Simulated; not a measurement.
**CsZnAgS2: relaxing a made-up structure**

This structure for CsZnAgS2 is made up. Its elements were placed in a known structure type with a cell scaled to their sizes. What cell does the guess relax to, and how far off was it?

Method: DFT, PBE, plane-wave PAW, files of the set soft_1, scalar-relativistic, no spin, cell and ions relaxed at zero pressure; PAW set soft_1, in the first sound run; inputs show where later runs differ.

## (1) The structure

The structure is trigonal, space group P3m1 (No. 156). Conventional cell: a = 4.521 Å, b = 4.521 Å, c = 7.767 Å, α = 90.00°, β = 90.00°, γ = 120.00°. Nearest to Cs lie 6 S at 3.25 to 3.44 Å. Ag has 4 S at 2.68 to 2.99 Å nearest. Nearest to Zn lie 4 S at 2.55 to 2.81 Å. Nearest to S lie 1 Zn at 2.55 Å and 3 Ag at 2.68 Å and 3 Cs at 3.25 Å. Nearest to S lie 3 Zn at 2.81 Å and 1 Ag at 2.99 Å and 3 Cs at 3.44 Å. Farther neighbours and most contacts between anions are not listed.

## (2) Relaxation of the guess

The guessed cell has no reason to be at equilibrium. It is relaxed with the atoms, within the space group of the guess.

Contents of input.yaml:

```yaml
crystal:
  lattice:
    - [4.521, 0.0, 0.0]
    - [-2.2605, 3.915300851, 0.0]
    - [0.0, 0.0, 7.767]
  atoms:
    - { symbol: Cs, position: [0.333333333, 0.666666667, 0.0247] }
    - { symbol: Ag, position: [0.666666667, 0.333333333, 0.3522] }
    - { symbol: Zn, position: [0.0, 0.0, 0.6025] }
    - { symbol: S, position: [0.0, 0.0, 0.2748] }
    - { symbol: S, position: [0.666666667, 0.333333333, 0.7369] }
kpoints:
  mp_grid: { grid: [7, 7, 4] }
scf:
  occupations: { method: fermi_dirac, width: 0.05 }
hamiltonian:
  xc: pbe
  pseudopotentials: { kind: paw, paw: { folder: soft_1 } }
relax:
  f_tol: 0.015
  max_steps: 70
  cell: {}
output:
  forces: true
  stress: true
```

Command:

```
$ dft run input.yaml --threads 4 --pin off --max-ram 8192MiB --backend cpu --events-out ev --progress --plain --runs-dir out
```

Numbers of over 12 decimals in the logs are rounded to 6 here.

The log of the run:

```text
Engine: dft, x86_64-unknown-linux-gnu
Pseudopotentials: kind: paw
Pseudopotential: Cs, paw, valence charge 9, recommended cutoff 420 eV (normal), soft_1/Cs.paw
Pseudopotential: Ag, paw, valence charge 19, recommended cutoff 420 eV (normal), soft_1/Ag.paw
Pseudopotential: Zn, paw, valence charge 12, recommended cutoff 420 eV (normal), soft_1/Zn.paw
Pseudopotential: S, paw, valence charge 6, recommended cutoff 420 eV (normal), soft_1/S.paw
Functional definition: PBE
  parameter kappa = 0.804
  parameter beta = 0.066725
  exchange = pbe_x(kappa = kappa, mu = beta*pi^2/3)
  correlation = pbe_c(beta = beta)
Crystal: 5 atoms, lattice volume = 137.484 Å³
Basis set: ecut = 420 eV, 2647 PW (Γ), exchange–correlation on 64×64×108 points (8 copies of the dense FFT grid, shifted against one another)
Bands: 32, of which v1, the nominal top of the filled ones, is band 26 counted from 1 (25 counted from 0)
Symmetry: 6 space group operations
Space group: P3m1 (ITA 156), of the structure as read, at distance tolerance 5.2e-5 Å
k-points: 28 of 196 (time reversal used)
Non-local potential: Cs, projectors of the file, l = 0: 3, l = 1: 2, l = 2: 2, l = 3: 2
Non-local potential: Ag, projectors of the file, l = 0: 3, l = 1: 2, l = 2: 2, l = 3: 1
Non-local potential: Zn, projectors of the file, l = 0: 2, l = 1: 2, l = 2: 3, l = 3: 1
Non-local potential: S, projectors of the file, l = 0: 2, l = 1: 2, l = 2: 1
PAW form: soft (Blöchl's): semilocal exchange-correlation on the pseudo side does not see the compensation charge
PAW one-centre angular grid: Cs, 194 points (default); XC on 64 Gauss nodes
PAW one-centre angular grid: Ag, 590 points (default); XC on 64 Gauss nodes
PAW one-centre angular grid: Zn, 590 points (default); XC on 64 Gauss nodes
PAW one-centre angular grid: S, 110 points (default); XC on 64 Gauss nodes
Initial density: superposition of atomic densities (chi_scale 0.1, normalization cell, long waves kept (reshape's long-wave potential 0.04 eV rms))
Initial wavefunctions: pseudopotential atomic-orbital guess
Functional: x = pbe(κ = 0.804, μ = 0.219515), c = pbe(β = 0.066725)
SCF iter   1: F=—  HF=-18388.948554 eV  |F-HF|=—  |Δ(HF+E_count)|=         —  Δρ=3.97e-2  dr2=8.03e0  ethr=3.10e-3  ⟨swp⟩=7.3  Hψ=4204  notcnv=0
preconditioner: auto → Resta (q_TF=auto, 2.320 Å⁻¹)  ε∞=6.7  [insulator: Δε(μ)=0.376 eV  Ē_g=8.613 eV  σ=0.050 eV  W_gap=0.79  n_scr=34 (ndim 8)  ℏωp=20.5 eV  f_vac=0.019  D(μ)=0.18/eV (n_scr^D=0)  ε∞_Penn≈6.7]
SCF iter   2: F=—  HF=-18387.504194 eV  |F-HF|=—  |Δ(HF+E_count)|=    1.44e0  Δρ=1.75e-2  dr2=1.49e0  ethr=3.10e-3  ⟨swp⟩=3.0  Hψ=1675  notcnv=0  defer=39
SCF iter   3: F=—  HF=-18387.166903 eV  |F-HF|=—  |Δ(HF+E_count)|=   3.37e-1  Δρ=8.35e-3  dr2=2.50e-1  ethr=2.86e-3  ⟨swp⟩=3.5  Hψ=1609  notcnv=0  defer=39
SCF iter   4: F=—  HF=-18387.107771 eV  |F-HF|=—  |Δ(HF+E_count)|=   5.91e-2  Δρ=3.16e-3  dr2=2.77e-2  ethr=4.81e-4  ⟨swp⟩=3.8  Hψ=1683  notcnv=0  defer=39
SCF iter   5: F=—  HF=-18387.106915 eV  |F-HF|=—  |Δ(HF+E_count)|=   8.56e-4  Δρ=2.34e-3  dr2=5.50e-3  ethr=5.32e-5  ⟨swp⟩=2.4  Hψ=1630  notcnv=0  defer=39
SCF iter   6: F=—  HF=-18387.105699 eV  |F-HF|=—  |Δ(HF+E_count)|=   1.22e-3  Δρ=9.71e-4  dr2=1.13e-3  ethr=1.06e-5  ⟨swp⟩=2.0  Hψ=1271  notcnv=0  defer=39
SCF iter   7: F=—  HF=-18387.106242 eV  |F-HF|=—  |Δ(HF+E_count)|=   5.44e-4  Δρ=2.80e-4  dr2=1.82e-4  ethr=2.18e-6  ⟨swp⟩=2.0  Hψ=1310  notcnv=0  defer=39
SCF iter   8: F=—  HF=-18387.106524 eV  |F-HF|=—  |Δ(HF+E_count)|=   2.82e-4  Δρ=1.29e-4  dr2=3.10e-5  ethr=3.50e-7  ⟨swp⟩=2.0  Hψ=1405  notcnv=0  defer=39
SCF iter   9: F=—  HF=-18387.106607 eV  |F-HF|=—  |Δ(HF+E_count)|=   8.27e-5  Δρ=4.50e-5  dr2=5.95e-6  ethr=5.96e-8  ⟨swp⟩=2.0  Hψ=1408  notcnv=0  defer=39
SCF iter  10: F=—  HF=-18387.106611 eV  |F-HF|=—  |Δ(HF+E_count)|=   3.63e-6  Δρ=1.81e-5  dr2=6.64e-7  ethr=1.14e-8  ⟨swp⟩=2.0  Hψ=1304  notcnv=0  defer=39
SCF iter  11: F=-18387.106612 eV  HF=-18387.106612 eV  |F-HF|=2.47e-8  |Δ(HF+E_count)|=   9.34e-7  Δρ=7.59e-6  dr2=8.35e-8  ethr=1.92e-10  ⟨swp⟩=4.0  Hψ=3904  notcnv=0
SCF 1 converged in 11 iterations: F = -18387.106612 eV  dr2 = 8.35e-8
  greatest PAW one-centre occupation: 1.001 electrons in one spin orbital (limit 2), on the Ag atom at site 1 (counted from 0), in its partial waves of l = 0
relax step   1: F+E_penalty+E_count = -18387.10661167 eV  Δ(F+E_penalty+E_count) = +0.000e0 eV  max|allowed force component| = 1.855e0 eV/Å  Δτ_max = 0.0000 Å  P = -2.888 GPa  Ω = 137.484 Å³  (11 SCF iters, dr2 threshold 1.00e-7 eV, accepted)
Crystal: 5 atoms, lattice volume = 133.170 Å³
Basis set: ecut = 420 eV, 2625 PW (Γ), exchange–correlation on 64×64×108 points (8 copies of the dense FFT grid, shifted against one another)
Initial density: handed on by an earlier stage of this run
Initial wavefunctions: those handed on with the density
iter 1 solved again at ethr=1.06e-4 eV; its pass at ethr=3.10e-3 eV (dr2=5.53e-2 eV) is discarded
SCF iter   1: F=—  HF=-18387.670321 eV  |F-HF|=—  |Δ(HF+E_count)|=         —  Δρ=6.42e-3  dr2=6.35e-2  ethr=1.06e-4  ⟨swp⟩=2.0  Hψ=5188  notcnv=0
preconditioner: auto → Resta (q_TF=auto, 2.333 Å⁻¹)  ε∞=5.5  [insulator: Δε(μ)=0.264 eV  Ē_g=10.077 eV  σ=0.050 eV  W_gap=0.69  n_scr=34 (ndim 8)  ℏωp=21.3 eV  f_vac=0.056  D(μ)=0.18/eV (n_scr^D=0)  ε∞_Penn≈5.5]
SCF iter   2: F=—  HF=-18387.656848 eV  |F-HF|=—  |Δ(HF+E_count)|=   1.35e-2  Δρ=3.05e-3  dr2=1.12e-2  ethr=1.06e-4  ⟨swp⟩=2.0  Hψ=1281  notcnv=0
SCF iter   3: F=—  HF=-18387.655503 eV  |F-HF|=—  |Δ(HF+E_count)|=   1.35e-3  Δρ=1.26e-3  dr2=1.50e-3  ethr=2.15e-5  ⟨swp⟩=2.2  Hψ=1458  notcnv=0
SCF iter   4: F=—  HF=-18387.655384 eV  |F-HF|=—  |Δ(HF+E_count)|=   1.19e-4  Δρ=4.97e-4  dr2=3.57e-4  ethr=2.89e-6  ⟨swp⟩=2.0  Hψ=1345  notcnv=0
SCF iter   5: F=—  HF=-18387.655362 eV  |F-HF|=—  |Δ(HF+E_count)|=   2.16e-5  Δρ=2.43e-4  dr2=8.79e-5  ethr=6.86e-7  ⟨swp⟩=2.0  Hψ=1304  notcnv=0
SCF iter   6: F=—  HF=-18387.655381 eV  |F-HF|=—  |Δ(HF+E_count)|=   1.87e-5  Δρ=7.67e-5  dr2=1.62e-5  ethr=1.69e-7  ⟨swp⟩=2.0  Hψ=1480  notcnv=0
SCF iter   7: F=—  HF=-18387.655399 eV  |F-HF|=—  |Δ(HF+E_count)|=   1.85e-5  Δρ=3.09e-5  dr2=2.24e-6  ethr=3.11e-8  ⟨swp⟩=2.0  Hψ=1424  notcnv=0
SCF iter   8: F=-18387.655402 eV  HF=-18387.655402 eV  |F-HF|=2.90e-7  |Δ(HF+E_count)|=   2.86e-6  Δρ=9.70e-6  dr2=2.01e-7  ethr=9.62e-10  ⟨swp⟩=5.0  Hψ=3488  notcnv=0
SCF 2 converged in 8 iterations: F = -18387.655402 eV  dr2 = 2.01e-7
[...]
SCF iter   4: F=—  HF=-18387.783286 eV  |F-HF|=—  |Δ(HF+E_count)|=   3.80e-5  Δρ=5.11e-4  dr2=4.17e-4  ethr=3.80e-6  ⟨swp⟩=2.0  Hψ=1361  notcnv=0
SCF iter   5: F=—  HF=-18387.783287 eV  |F-HF|=—  |Δ(HF+E_count)|=   3.83e-7  Δρ=3.14e-4  dr2=1.11e-4  ethr=8.02e-7  ⟨swp⟩=2.0  Hψ=1374  notcnv=0
SCF iter   6: F=—  HF=-18387.783287 eV  |F-HF|=—  |Δ(HF+E_count)|=   2.14e-7  Δρ=9.29e-5  dr2=1.51e-5  ethr=2.13e-7  ⟨swp⟩=2.2  Hψ=1537  notcnv=0
SCF iter   7: F=—  HF=-18387.783301 eV  |F-HF|=—  |Δ(HF+E_count)|=   1.40e-5  Δρ=2.37e-5  dr2=1.03e-6  ethr=2.90e-8  ⟨swp⟩=2.0  Hψ=1426  notcnv=0
SCF iter   8: F=-18387.783302 eV  HF=-18387.783302 eV  |F-HF|=1.81e-7  |Δ(HF+E_count)|=   1.55e-6  Δρ=9.71e-6  dr2=1.89e-7  ethr=9.62e-10  ⟨swp⟩=5.1  Hψ=3575  notcnv=0
SCF 3 converged in 8 iterations: F = -18387.783302 eV  dr2 = 1.89e-7
relax step   3: F+E_penalty+E_count = -18387.78330233 eV  Δ(F+E_penalty+E_count) = -1.279e-1 eV  max|allowed force component| = 7.032e-1 eV/Å  Δτ_max = 0.1425 Å  P = +1.704 GPa  Ω = 127.425 Å³  energy of the carried Pulay correction = +2.524e-3 eV  (8 SCF iters, dr2 threshold 5.00e-7 eV, accepted)
[...]
relax step   4: F+E_penalty+E_count = -18387.84001333 eV  Δ(F+E_penalty+E_count) = -5.671e-2 eV  max|allowed force component| = 1.062e-1 eV/Å  Δτ_max = 0.0482 Å  P = -0.051 GPa  Ω = 130.161 Å³  energy of the carried Pulay correction = +1.805e-3 eV  (8 SCF iters, dr2 threshold 5.00e-7 eV, accepted)
[...]
relax step   5: F+E_penalty+E_count = -18387.84519522 eV  Δ(F+E_penalty+E_count) = -5.182e-3 eV  max|allowed force component| = 6.718e-2 eV/Å  Δτ_max = 0.0161 Å  P = -0.015 GPa  Ω = 130.222 Å³  energy of the carried Pulay correction = +1.789e-3 eV  (6 SCF iters, dr2 threshold 5.00e-7 eV, accepted)
[...]
relax step   6: F+E_penalty+E_count = -18387.84723067 eV  Δ(F+E_penalty+E_count) = -2.035e-3 eV  max|allowed force component| = 3.741e-2 eV/Å  Δτ_max = 0.0352 Å  P = +0.030 GPa  Ω = 130.201 Å³  energy of the carried Pulay correction = +1.795e-3 eV  (7 SCF iters, dr2 threshold 2.82e-7 eV, accepted)
[...]
relax step   7: F+E_penalty+E_count = -18387.84736410 eV  Δ(F+E_penalty+E_count) = -1.334e-4 eV  max|allowed force component| = 4.065e-2 eV/Å  Δτ_max = 0.0142 Å  P = +0.024 GPa  Ω = 130.320 Å³  energy of the carried Pulay correction = +1.764e-3 eV  (7 SCF iters, dr2 threshold 8.75e-8 eV, accepted)
[...]
relax step   8: F+E_penalty+E_count = -18387.84752290 eV  Δ(F+E_penalty+E_count) = -1.588e-4 eV  max|allowed force component| = 1.604e-3 eV/Å  Δτ_max = 0.0042 Å  P = -0.003 GPa  Ω = 130.393 Å³  energy of the carried Pulay correction = +1.745e-3 eV  (5 SCF iters, dr2 threshold 1.03e-7 eV, accepted)
Basis set: ecut = 420 eV, 2565 PW (Γ), exchange–correlation on 60×60×120 points (8 copies of the dense FFT grid, shifted against one another)
Initial wavefunctions: pseudopotential atomic-orbital guess (no wavefunctions were taken with the density)
iter 1 solved again at ethr=1.14e-6 eV; its pass at ethr=3.10e-3 eV (dr2=5.90e-4 eV) is discarded
SCF iter   1: F=—  HF=-18387.843345 eV  |F-HF|=—  |Δ(HF+E_count)|=         —  Δρ=3.31e-4  dr2=1.19e-5  ethr=1.14e-6  ⟨swp⟩=3.2  Hψ=6703  notcnv=0
preconditioner: auto → Resta (q_TF=auto, 2.341 Å⁻¹)  ε∞=5.9  [insulator: Δε(μ)=0.250 eV  Ē_g=9.526 eV  σ=0.050 eV  W_gap=0.81  n_scr=36 (ndim 8)  ℏωp=21.1 eV  f_vac=0.049  D(μ)=0.21/eV (n_scr^D=0)  ε∞_Penn≈5.9]
SCF iter   2: F=—  HF=-18387.845023 eV  |F-HF|=—  |Δ(HF+E_count)|=   1.68e-3  Δρ=2.16e-4  dr2=1.43e-5  ethr=2.28e-8  ⟨swp⟩=2.0  Hψ=1466  notcnv=0
SCF iter   3: F=—  HF=-18387.845557 eV  |F-HF|=—  |Δ(HF+E_count)|=   5.35e-4  Δρ=5.25e-5  dr2=3.14e-7  ethr=2.28e-8  ⟨swp⟩=2.0  Hψ=1329  notcnv=0
SCF iter   4: F=—  HF=-18387.845618 eV  |F-HF|=—  |Δ(HF+E_count)|=   6.12e-5  Δρ=8.66e-6  dr2=6.93e-8  ethr=6.03e-10  ⟨swp⟩=2.0  Hψ=1487  notcnv=0
SCF iter   5: F=—  HF=-18387.845619 eV  |F-HF|=—  |Δ(HF+E_count)|=   9.71e-8  Δρ=4.85e-6  dr2=1.62e-8  ethr=1.33e-10  ⟨swp⟩=2.6  Hψ=1619  notcnv=0
SCF iter   6: F=—  HF=-18387.845618 eV  |F-HF|=—  |Δ(HF+E_count)|=   3.58e-8  Δρ=2.17e-6  dr2=2.56e-9  ethr=3.11e-11  ⟨swp⟩=2.0  Hψ=1345  notcnv=0
SCF iter   7: F=—  HF=-18387.845619 eV  |F-HF|=—  |Δ(HF+E_count)|=   8.08e-8  Δρ=5.56e-7  dr2=4.78e-10  ethr=4.92e-12  ⟨swp⟩=2.0  Hψ=1416  notcnv=0
SCF iter   8: F=—  HF=-18387.845619 eV  |F-HF|=—  |Δ(HF+E_count)|=   1.64e-9  Δρ=2.23e-7  dr2=9.92e-11  ethr=1.00e-12  ⟨swp⟩=2.0  Hψ=1427  notcnv=0
SCF iter   9: F=-18387.845619 eV  HF=-18387.845619 eV  |F-HF|=7.28e-12  |Δ(HF+E_count)|=  1.35e-10  Δρ=6.15e-8  dr2=1.13e-11  ethr=1.00e-12  ⟨swp⟩=5.0  Hψ=3095  notcnv=0
SCF 9 converged in 9 iterations: F = -18387.845619 eV  dr2 = 1.13e-11
relax step   9: F+E_penalty+E_count = -18387.84561856 eV  Δ(F+E_penalty+E_count) = +1.904e-3 eV  max|allowed force component| = 1.717e-3 eV/Å  Δτ_max = 0.0000 Å  P = -0.007 GPa  Ω = 130.393 Å³  stress off target by 9.28e-3 GPa  SCF on the basis re-selected at this cell (its energy is not comparable with the rows above)  (9 SCF iters)
basis re-selected at this cell: Δ(F+E_penalty+E_count) = +1.904e-3 eV, ΔP = -0.004 GPa vs the last step (what re-selecting the basis moved, of the pressure what is left beyond the Pulay correction that the steps carried, after the strain that the cell walked since its last selection, with what the two solves' SCF thresholds leave and, on support functions, any second-order correction that the steps lacked; it is no measure of the basis error at this ecutwfc). The dense FFT grid was sized anew with the basis: this SCF ran on 30×30×60 points, the steps before it on 32×32×54, so part of this shift can come from that change (see relax.cell in the input reference). [rest of the remark cut]
SCF converged after 9 iterations
Free energy (F): -18387.845619 eV
Harris-Foulkes:  -18387.845619 eV  (|F-HF|=7.28e-12)
Internal energy: -18387.843761 eV  (E = F + TS)
E sigma→0 (E₀):  -18387.844690 eV
Entropy (-TS):   -0.001857 eV (-0.371 meV/atom)
Fermi energy:    7.684227 eV
--- Per-component energies (eV) ---
  E_band       = -413.608302
  E_kinetic    = 969.001909
  E_local      = -7160.294143  (includes V_loc(G=0)·N_el)
  E_nonlocal   = 945.832711
  E_hartree    = 3167.638363
  E_xc         = -594.049902
  E_vxc        = -554.272607  (∫ρ·V_xc dr)
  E_paw        = -12132.303249  (= ΣΔE_a)
  E_vpaw       = -949.153179  (= ΣTr[D̂ρ^β])
  E_aug_tail   = 0.000127  (compensation charges beyond the density's cutoff)
  E_ewald      = -3583.669578
  E_smearing   = -0.001857  (= −TS)
  E_closure    = -0.000000  (closes the sum)
  Σ components = -18387.845619   (vs F -18387.845619, Δ=0.00e0)
--- Forces (eV/Å), atoms counted from 1 ---
  atom   1  Cs     0.00000000    -0.00000000    -0.00171719
  atom   2  Ag    -0.00000000     0.00000000     0.00008924
  atom   3  Zn    -0.00000000    -0.00000000     0.00022509
  atom   4  S      0.00000000    -0.00000000    -0.00014697
  atom   5  S      0.00000000     0.00000000     0.00154868
  max |Σ_I F_I| component: 1.14e-6 eV/Å
--- Stress (GPa, compression-positive) ---
       -0.009280       0.000000       0.000000
        0.000000      -0.009280       0.000000
        0.000000       0.000000      -0.002681
  P = ⅓ Tr σ = -0.0071 GPa (-0.071 kbar)
--- Relaxed structure (8 steps of the walk, 8 accepted, 1 SCFs on fresh bases) ---
  F+E_penalty+E_count = -18387.84561856 eV   max|allowed force component| = 1.717e-3 eV/Å   (the final SCF, on the basis selected at the relaxed cell)
  cell:  # Å, volume = 130.3931 Å³
    - [4.262796, 0.0, 0]
    - [-2.131398, 3.691690, 0]
    - [0, 0, 8.285810]
  atoms:
    - { symbol: Cs, position: [0.333333, 0.666667, 0.012209] }
    - { symbol: Ag, position: [0.666667, 0.333333, 0.356152] }
    - { symbol: Zn, position: [-1.1842378944672313e-17, 7.401486829111078e-18, 0.603346] }
    - { symbol: S, position: [-1.1842378944672313e-17, 7.401486829111078e-18, 0.317703] }
    - { symbol: S, position: [0.666667, 0.333333, 0.701690] }
```

The job ended after 29 s (4 threads of Intel Xeon Platinum 8259CL at 2.50GHz (Skylake/Cascade Lake), shared host; peak memory 0.57 GiB).

Step by step:

```
step  energy less that of the first step (eV)  largest force component (eV/Å)  pressure (GPa)  volume (Å³)
   1                                   0.0000                          1.8547           -2.89       137.48
   2                                  -0.5488                          0.7013           -1.45       133.17
   3                                  -0.6767                          0.7032            1.70       127.42
   4                                  -0.7334                          0.1062           -0.05       130.16
   5                                  -0.7386                          0.0672           -0.01       130.22
   6                                  -0.7406                          0.0374            0.03       130.20
   7                                  -0.7408                          0.0406            0.02       130.32
   8                                  -0.7409                          0.0016            0.00       130.39
  9*                                  -0.7390                          0.0017           -0.01       130.39
```

Relaxation steps marked * repeat the geometry before them on a plane-wave basis chosen anew for their cell, so energy and pressure can jump there.

The run keeps the 6 symmetry operations that it works with, so distortions that break them were not tested.

```
conventional cell, symmetrised  before  after  change
                         a (Å)   4.521  4.263  -5.7 %
                         b (Å)   4.521  4.263  -5.7 %
                         c (Å)   7.767  8.286  +6.7 %
              volume (Å³/atom)   27.50  26.08  -5.2 %
```

The atoms that moved most (Å, as changes of fractional coordinates times the final cell):

```
atom     dx     dy      dz  length
  S4  0.000  0.000   0.355   0.355
  S5  0.000  0.000  -0.292   0.292
 Cs1  0.000  0.000  -0.103   0.103
 Ag2  0.000  0.000   0.033   0.033
 Zn3  0.000  0.000   0.007   0.007
```

Final coordinates:

```xyz
5
Lattice="4.2628 0.0000 0.0000 -2.1314 3.6917 0.0000 0.0000 0.0000 8.2858" Properties=species:S:1:pos:R:3 pbc="T T T"
Cs    0.0000    2.4611    0.1012
Ag    2.1314    1.2306    2.9510
Zn    0.0000    0.0000    4.9992
S     0.0000    0.0000    2.6324
S     2.1314    1.2306    5.8141
```

This step gave:

| Quantity | Value |
| --- | --- |
| free energy | -18387.8456 eV |
| energy at zero smearing | -18387.8447 eV |
| smearing term TS | 0.001857 eV |
| Fermi energy | 7.684 eV |
| gap by band count | 2.61e-13 eV |
| electrons | 52 |
| symmetry operations | 6 |
| pressure | -0.007080 GPa |

Shortest distances by pair of elements, guess and relaxed (not always the same contact):

```
 pair  guess (Å)  relaxed (Å)
 S–Zn      2.545        2.367
 Ag–S      2.679        2.482
Ag–Zn      3.255        3.202
 Cs–S      3.254        3.531
Ag–Cs      3.645        3.765
```

The relaxation ends with a largest force component of 0.0017 eV/Å and a pressure of -0.01 GPa.

(Continued in part 2 of 2.)

[Logs are printed without paths, hosts, clocks, repeated set-up lines and the standing remarks that a program may print on its own settings, such as how far it seeks lower states.]

[Hosts, paths, dates, database ids (printed as entryN), source tags and the programs' standing remarks are cut or masked in the printed files.]
